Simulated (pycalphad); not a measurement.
All values are pycalphad results on the COST 507 light-alloy database (1999) (1 atm), not direct measurements. The database dates from 1999; later assessments differ in places, in temperatures and in the compounds included.

Molar enthalpy of Al-44.5Sn (at.%) in equilibrium (SER reference):

```
T (K)  H (kJ/mol)          phases
-----  ----------  --------------
1600        51.59          liquid
1525        49.31          liquid
1450        47.04          liquid
1375        44.77          liquid
1300        42.50          liquid
1225        40.23          liquid
1150        37.96          liquid
1075        35.69          liquid
1000        33.42          liquid
925         31.15          liquid
900         30.39          liquid
875         29.65          liquid
850         28.39    liquid + fcc
775         20.09    liquid + fcc
700         16.08    liquid + fcc
625         13.02    fcc + liquid
550         10.41    fcc + liquid
500          5.58  fcc + bct (Sn)
475          4.84  fcc + bct (Sn)
400          2.71  fcc + bct (Sn)
```

Cooling from 875 K to 500 K, across the freezing range, releases 24.1 kJ/mol, or 355 J/g. The slope is 30 J/(mol K) in the liquid and 30 J/(mol K) just below the solidus, where it includes any heat of precipitation. Liquidus 852 K, solidus 502 K. Changes were sought between steps of 25 K, so a narrower field can be missed.
